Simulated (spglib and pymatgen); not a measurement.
The cell below is in an arbitrary setting: basis, origin, orientation and order of atoms are not standard.

```yaml
crystal:
  lattice:
    - [0.00000, 5.68618, 0.00000]
    - [2.84309, 2.84309, 2.84309]
    - [5.68618, 0.00000, 0.00000]
  atoms:
    - { symbol: Co, position: [0.89833, 0.93954, 0.47698] }
    - { symbol: Fe, position: [0.89833, 0.43954, 0.97698] }
    - { symbol: Fe, position: [0.39833, 0.43954, 0.47698] }
    - { symbol: Fe, position: [0.89833, 0.43954, 0.47698] }
    - { symbol: Fe, position: [0.39833, 0.43954, 0.97698] }
    - { symbol: Fe, position: [0.89833, 0.93954, 0.97698] }
    - { symbol: Fe, position: [0.39833, 0.93954, 0.97698] }
    - { symbol: Fe, position: [0.39833, 0.93954, 0.47698] }
```

Q: Determine the space group and list the independent atoms.

A: Cubic, point group m-3m, Pearson symbol cI16; the primitive cell holds 8 atoms. Sites, in one of the equivalent choices of origin:

Space group Im-3m (No. 229); a = b = c = 5.686 Å, α = β = γ = 90.00°

| atom | site | symmetry | x | y | z |
|---|---|---|---|---|---|
| Fe | 6b | 4/mm.m | 0.0000 | 0.0000 | 0.5000 |
| Fe | 8c | .-3m | 0.2500 | 0.2500 | 0.2500 |
| Co | 2a | m-3m | 0.0000 | 0.0000 | 0.0000 |

Structure: Materials Project mp-1080603, relaxed with DFT. (spglib and pymatgen; tolerance 0.01 Å.)
